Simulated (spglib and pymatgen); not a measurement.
# Pr$_{12}$(OsC$_{3}$)$_{5}$ structure problem

The cell below is in an arbitrary setting: basis, origin, orientation and order of atoms are not standard.

```cif
data_C15Os5Pr12
_chemical_formula_sum 'C15 Os5 Pr12'
_space_group_name_H-M_alt 'P 1'
_space_group_IT_number 1
_cell_length_a 19.10774
_cell_length_b 11.03186
_cell_length_c 12.28092
_cell_angle_alpha 26.066
_cell_angle_beta 38.927
_cell_angle_gamma 30.000
loop_
_space_group_symop_operation_xyz
  'x, y, z'
loop_
_atom_site_label
_atom_site_type_symbol
_atom_site_fract_x
_atom_site_fract_y
_atom_site_fract_z
_atom_site_occupancy
C1 C 0.39704 0.94137 0.63509 1
C2 C 0.20984 0.43487 0.13509 1
C3 C 0.02264 0.50297 0.63509 1
C4 C 0.92124 0.36877 0.63509 1
C5 C 0.87934 0.43487 0.13509 1
C6 C 0.40734 0.90687 0.13509 1
C7 C 0.20984 0.55527 0.13509 1
C8 C 0.66074 0.20257 0.13509 1
C9 C 0.49844 0.50297 0.63509 1
C10 C 0.73404 0.36877 0.63509 1
C11 C 0.20984 0.90687 0.13509 1
C12 C 0.75894 0.55527 0.13509 1
C13 C 0.01234 0.49937 0.13509 1
C14 C 0.54034 0.44337 0.13509 1
C15 C 0.68564 0.94137 0.63509 1
Os1 Os 0.20984 0.26497 0.13509 1
Os2 Os 0.37044 0.78317 0.13509 1
Os3 Os 0.87651 0.60437 0.63509 1
Os4 Os 0.04924 0.26497 0.13509 1
Os5 Os 0.54318 0.60437 0.63509 1
Pr1 Pr 0.00314 0.01777 0.63509 1
Pr2 Pr 0.02494 0.01597 0.13509 1
Pr3 Pr 0.66804 0.46127 0.13509 1
Pr4 Pr 0.41654 0.39767 0.63509 1
Pr5 Pr 0.39474 0.46127 0.13509 1
Pr6 Pr 0.48314 0.01597 0.13509 1
Pr7 Pr 0.75164 0.83587 0.13509 1
Pr8 Pr 0.93654 0.83587 0.13509 1
Pr9 Pr 0.63714 0.74977 0.63509 1
Pr10 Pr 0.78254 0.03167 0.63509 1
Pr11 Pr 0.20984 0.39767 0.63509 1
Pr12 Pr 0.20984 0.03167 0.63509 1
```

Problem. Determine the space group and list the independent atoms.

Solution. Hexagonal, point group -6m2, Pearson symbol hP32; the primitive cell holds 32 atoms. Sites, in one of the equivalent choices of origin:

Space group P-62m (No. 189); a = b = 11.0319 Å, c = 5.3962 Å, α = β = 90.00°, γ = 120.00°

```
atom  site  symmetry       x       y       z
----  ----  --------  ------  ------  ------
Pr      3f       m2m  0.2067  0.2067  0.0000
Pr      6k       m..  0.2733  0.4582  0.5000
Pr      3f       m2m  0.0000  0.4273  0.0000
Os      3g       m2m  0.8394  0.8394  0.5000
Os      2c      -6..  0.3333  0.6667  0.0000
C       3g       m2m  0.6695  0.6695  0.5000
C       3g       m2m  0.1975  0.1975  0.5000
C       3g       m2m  0.5491  0.5491  0.5000
C       6j       m..  0.2886  0.4758  0.0000
```

The structure is the DFT-relaxed one (GGA, GGA+U or r2SCAN) of Materials Project entry mp-1209971. By spglib and pymatgen, symprec 0.01 Å.
